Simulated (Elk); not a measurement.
Worked example: self-consistent single point of Mg2Ge (Fm-3m, 3 atoms in the cell) in Elk.

Method of the run: PBE, all-electron FP-LAPW, Elk's shipped species files, APW+lo basis with extra local orbitals in Elk.

The change in words: lattice scaled by 0.98. Reference geometry:
```
Mg2Ge
1.0
    0.00000     3.19500     3.19500
    3.19500     0.00000     3.19500
    3.19500     3.19500     0.00000
Mg Ge
2 1
Direct
  0.25000   0.25000   0.25000
  0.75000   0.75000   0.75000
  0.00000   0.00000   0.00000
```

Reference input (self-consistent single point, DFT, PBE, all-electron FP-LAPW, Elk's shipped species files, APW+lo basis with extra local orbitals): xctype = 20; rgkmax = 7.5; stype = 3; swidth = 0.000734986 Ha; ngridk = 7 7 7; gmaxvr = 16 1/bohr; nxlo = 2; lorbcnd = true; lmaxi = 2. This run's input differs from it in these lines:

```diff
@@ -31,5 +31,5 @@
 avec
-    0.0000000000    3.1950000000    3.1950000000
-    3.1950000000    0.0000000000    3.1950000000
-    3.1950000000    3.1950000000    0.0000000000
+    0.0000000000    3.1311000000    3.1311000000
+    3.1311000000    0.0000000000    3.1311000000
+    3.1311000000    3.1311000000    0.0000000000
```

The program printed (abridged):

```
│ Self-consistent loop started │
│ Loop number : 1 │
 total energy                :     -2505.26736824
│ Loop number : 2 │
 total energy                :     -2505.18082776
RMS change in Kohn-Sham potential (target) :   0.7128565236     (  0.1000000000E-05)
Absolute change in total energy (target)   :   0.8654048126E-01 (  0.1000000000E-03)
│ Loop number : 3 │
 total energy                :     -2503.46937279
RMS change in Kohn-Sham potential (target) :   0.4580592284     (  0.1000000000E-05)
Absolute change in total energy (target)   :    1.733090092     (  0.1000000000E-03)
│ Loop number : 4 │
   [... lines left out ...]
Absolute change in total energy (target)   :   0.5654067218E-03 (  0.1000000000E-03)
│ Loop number : 13 │
 total energy                :     -2499.93480689
RMS change in Kohn-Sham potential (target) :   0.2783670398E-06 (  0.1000000000E-05)
Absolute change in total energy (target)   :   0.1629771059E-03 (  0.1000000000E-03)
│ Loop number : 14 │
 total energy                :     -2499.93479892
RMS change in Kohn-Sham potential (target) :   0.9604574057E-07 (  0.1000000000E-05)
Absolute change in total energy (target)   :   0.4871594865E-04 (  0.1000000000E-03)
Convergence targets achieved

│ Loop number : 15 │

Energies :
 Fermi                       :     0.176880973369
 total energy                :     -2499.93479664

Density of states at Fermi energy :   0.2980934571
 (states/Hartree/unit cell)

Estimated indirect band gap :   0.7953869488E-02
 from k-point      1 to k-point     15
Estimated direct band gap   :   0.4833565511E-01
 at k-point      1

Charges :
 core                        :    22.00000000
 valence                     :    34.00000000
 interstitial                :    4.257786494
 muffin-tins (core leakage)
  species :    1 (Mg)
   atom    1                 :    10.51794900     (  0.6661338148E-15)
   atom    2                 :    10.51794900     (  0.6661338148E-15)
  species :    2 (Ge)
   atom    1                 :    30.70631551     (  0.3412678156E-03)
 total in muffin-tins        :    51.74221351
 total calculated charge     :    55.97996729
 total charge                :    56.00000000
 error                       :   0.2003271260E-01

│ Self-consistent loop stopped │
```

The run converged in 15 iterations. The count includes the last loop, which Elk runs after its targets are met. Against the reference run the free energy goes up by 19.1 meV/atom and the gap on the mesh goes from 0.274 to 0.216 eV.

The starting cell has typed, rounded lattice constants, without a prior relaxation at this level. For this run, on top of that: lattice scaled by 0.98. Values depend on the basis (sphere radii, cutoffs, local orbitals), which need not be converged.
